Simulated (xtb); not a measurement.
p-xylylene (C₈H₈), singlet, at a GFN2-xTB geometry; GFN1-xTB in xtb.

Here is a job for xtb.
```
$ xtb mol.xyz --gfn 1 --hess --json

# file mol.xyz
16

C     -2.78045275     0.04305073    -0.02230779
C     -1.43446936     0.02221040    -0.01150886
C     -0.69142123    -1.12919981     0.45459980
C      0.64875149    -1.14995017     0.46535211
C      1.43446936    -0.02221040     0.01150886
C      2.78045275    -0.04305073     0.02230779
C      0.69142123     1.12919981    -0.45459980
C     -0.64875149     1.14995017    -0.46535211
H     -3.36033028    -0.79828724     0.31628819
H     -3.32850064     0.90185278    -0.36995321
H     -1.26177444    -1.98121579     0.79752308
H      1.18688088    -2.01912919     0.81716883
H      3.36033028     0.79828724    -0.31628819
H      3.32850064    -0.90185278     0.36995321
H      1.26177444     1.98121579    -0.79752308
H     -1.18688088     2.01912919    -0.81716883
```

It wrote (shortened):

```
   ID    Z sym.   atoms
    1    6 C      1-8
    2    1 H      9-16

           -------------------------------------------------
          |                Calculation Setup                |
           -------------------------------------------------

           -------------------------------------------------
          |                 G F N 1 - x T B                 |
           -------------------------------------------------

          ...................................................
          :                      SETUP                      :
          :.................................................:
          :  # basis functions                  48          :
          :  # atomic orbitals                  48          :
          :  # shells                           32          :
          :  # electrons                        40          :
          :  # halogen bonds                     0          :
          :  max. iterations                   250          :
          :  Hamiltonian                  GFN1-xTB          :
          :  restarted?                      false          :
          :  GBSA solvation                  false          :
          :  PC potential                    false          :
          :  electronic temp.          300.0000000     K    :
          :  accuracy                    1.0000000          :
          :  -> integral cutoff          0.2500000E+02      :
          :  -> integral neglect         0.1000000E-07      :
          :  -> SCF convergence          0.1000000E-05 Eh   :
          :  -> wf. convergence          0.2000000E-04 e    :
          :  Broyden damping             0.4000000          :
          :  net charge                          0          :
          :  unpaired electrons                  0          :
          ...................................................

 iter      E             dE          RMSdq      gap      omega  full diag
   1    -21.5104688 -0.215105E+02  0.957E+00    2.20       0.0  T
   2    -21.5429469 -0.324781E-01  0.577E+00    2.17       1.0  T
   3    -21.5364318  0.651507E-02  0.111E+00    2.20       1.0  T
   4    -21.5466175 -0.101857E-01  0.214E-01    2.17       1.0  T
   5    -21.5468224 -0.204955E-03  0.215E-02    2.17       1.2  T
   6    -21.5468262 -0.373211E-05  0.194E-03    2.17      12.9  T
   7    -21.5468262 -0.155463E-07  0.619E-04    2.17      40.4  T
   8    -21.5468262 -0.360150E-08  0.147E-05    2.17    1698.2  T
   9    -21.5468262  0.100187E-11  0.178E-05    2.17    1405.3  T

   *** convergence criteria satisfied after 9 iterations ***

         :::::::::::::::::::::::::::::::::::::::::::::::::::::
         ::                     SUMMARY                     ::
         :::::::::::::::::::::::::::::::::::::::::::::::::::::
         :: total energy             -21.149300280918 Eh    ::
         :: gradient norm              0.009437306983 Eh/a0 ::
         :: HOMO-LUMO gap              2.169021744629 eV    ::
         ::.................................................::
         :: SCC energy               -21.546826172507 Eh    ::
         :: -> electrostatic           0.000921895810 Eh    ::
         :: repulsion energy           0.404839439815 Eh    ::
         :: dispersion energy         -0.007313548226 Eh    ::
         :: halogen bond corr.         0.000000000000 Eh    ::
         :: add. restraining           0.000000000000 Eh    ::
         :: total charge               0.000000000000 e     ::
         :::::::::::::::::::::::::::::::::::::::::::::::::::::

           -------------------------------------------------
          |                Numerical Hessian                |
           -------------------------------------------------
step length          :   0.00500
SCC accuracy         :   0.30000
Hessian scale factor :   1.00000
frozen atoms in %    :   0.00000    0
RMS gradient         :   0.00944 !! INCOMPLETELY OPTIMIZED GEOMETRY !!
estimated CPU  time      0.02 min

writing file <hessian>.

[...]
  33:  0.00  34:  0.00  35:  0.00  36:  0.00  37:  0.00  38:  0.00  39:  0.00  40:  0.00
  41:  0.00  42:  0.00  43:  0.00  44:  0.00  45:  0.00  46:  0.00  47:  0.00  48:  0.00
 output can be read by thermo (or use thermo option).
 writing <g98.out> molden fake output.
 recommended (thermochemical) frequency scaling factor: 1.0
           -------------------------------------------------
          |             Thermodynamic Functions             |
           -------------------------------------------------

d2h symmetry found (for desy threshold:  0.10E+00) used in thermo

          ...................................................
          :                      SETUP                      :
          :.................................................:
          :  # frequencies                          42      :
          :  # imaginary freq.                       0      :
          :  linear?                             false      :
          :  only rotor calc.                    false      :
          :  symmetry                              d2h      :
          :  rotational number                       4      :
          :  scaling factor                  1.0000000      :
          :  rotor cutoff                   50.0000000 cm⁻¹ :
          :  imag. cutoff                  -20.0000000 cm⁻¹ :
          :.................................................:

    mode    ω/cm⁻¹     T·S(HO)/kcal·mol⁻¹    T·S(FR)/kcal·mol⁻¹   T·S(vib)
   ------------------------------------------------------------------------
       1     59.64    -1.33247 ( 66.93%)    -1.00402 ( 33.07%)    -1.22386
       2    218.36    -0.58814 ( 99.73%)    -0.61977 (  0.27%)    -0.58823
       3    293.20    -0.43394 ( 99.92%)    -0.53249 (  0.08%)    -0.43402
   ------------------------------------------------------------------------

   temp. (K)  partition function   enthalpy   heat capacity  entropy
                                   cal/mol     cal/K/mol   cal/K/mol   J/K/mol
 298.15  VIB   24.7                 2825.494     22.721     15.489
         ROT  0.655E+05              888.752      2.981     25.018
         INT  0.162E+07             3714.246     25.702     40.507
         TR   0.103E+28             1481.254      4.968     39.821
         TOT                        5195.4998    30.6703    80.3279   336.0918

       T/K    H(0)-H(T)+PV         H(T)/Eh          T*S/Eh         G(T)/Eh
   ------------------------------------------------------------------------
    298.15    0.827956E-02    0.136471E+00    0.381664E-01    0.983042E-01
   ------------------------------------------------------------------------

         :::::::::::::::::::::::::::::::::::::::::::::::::::::
         ::                  THERMODYNAMIC                  ::
         :::::::::::::::::::::::::::::::::::::::::::::::::::::
         :: total free energy         -21.050996043128 Eh   ::
         ::.................................................::
         :: total energy              -21.149300280920 Eh   ::
         :: zero point energy           0.128191043447 Eh   ::
         :: G(RRHO) w/o ZPVE           -0.029886805656 Eh   ::
         :: G(RRHO) contrib.            0.098304237791 Eh   ::
         :::::::::::::::::::::::::::::::::::::::::::::::::::::

           -------------------------------------------------
          | TOTAL ENERGY              -21.149300280920 Eh   |
          | TOTAL ENTHALPY            -21.012829681456 Eh   |
          | TOTAL FREE ENERGY         -21.050996043128 Eh   |
          | GRADIENT NORM               0.009437312256 Eh/α |
          | HOMO-LUMO GAP               2.169021869747 eV   |
           -------------------------------------------------
########################################################################
[WARNING] Runtime exception occurred
-1- hessian_numhess: Hessian on incompletely optimized geometry!
########################################################################

normal termination of xtb
```
